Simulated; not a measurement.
Time series of an NVE run of Si (diamond structure), cell Si64, started from the crystal [in the run: it stayed crystalline; density 2.24 g/cm³, volume +4 % from the start crystal's]. The numbers are results of PBE (plane waves, PAW), not measurements. Free energies are counted from the first row's. On the run's last frame a denser k-mesh moved the forces by 0.024 eV/Å rms, the static pressure by -0.70 GPa and the free energy by -102 meV/atom, which is about how far such values are converged.

```csv
t (fs),F − F0 (eV),E_kin (eV),P (GPa),gap at the supercell's Γ (eV)
0.0,0.000,2.090,-0.32,0.60
180.0,-0.437,2.526,-0.34,0.56
360.0,-0.374,2.462,-0.30,0.59
540.0,-0.341,2.428,-0.37,0.57
720.0,-0.307,2.394,-0.40,0.58
900.0,-0.166,2.255,-0.41,0.60
1080.0,-0.089,2.178,-0.42,0.56
1260.0,-0.288,2.377,-0.38,0.60
1440.0,-0.204,2.294,-0.31,0.57
1620.0,-0.314,2.402,-0.36,0.62
1800.0,-0.718,2.806,-0.28,0.58
1980.0,-0.184,2.273,-0.37,0.62
2160.0,-0.559,2.647,-0.42,0.60
2340.0,-0.353,2.442,-0.44,0.55
2520.0,-0.416,2.504,-0.47,0.58
2700.0,-0.304,2.392,-0.46,0.55
2880.0,-0.533,2.622,-0.32,0.63
3060.0,-0.359,2.447,-0.34,0.58
3240.0,-0.260,2.350,-0.24,0.59
3420.0,-0.224,2.313,-0.37,0.58
3600.0,-0.264,2.353,-0.43,0.56
3780.0,-0.159,2.249,-0.42,0.56
3960.0,-0.295,2.385,-0.45,0.57
4140.0,-0.511,2.600,-0.40,0.62
4320.0,-0.268,2.358,-0.42,0.60
4500.0,-0.519,2.608,-0.36,0.58
4680.0,-0.033,2.124,-0.47,0.57
4860.0,-0.264,2.355,-0.36,0.58
5040.0,-0.048,2.139,-0.57,0.58
5220.0,-0.287,2.379,-0.38,0.59
5400.0,-0.087,2.179,-0.43,0.62
5580.0,-0.521,2.611,-0.39,0.64
5760.0,-0.265,2.355,-0.43,0.58
5940.0,-0.576,2.665,-0.54,0.58
```

Q: Estimate the mean temperature and pressure of the run and judge its energy conservation.

A: With 3N − 3 = 189 degrees of freedom, T = 2⟨E_kin⟩/((3N − 3)k_B) = 298 K over all steps; mean pressure -0.39 ± 0.02 GPa; F + E_kin drifts by 0.01 meV/atom per ps, negligible against the kinetic energy of 38 meV/atom. The gap at the supercell's Γ point averages 0.59 eV.
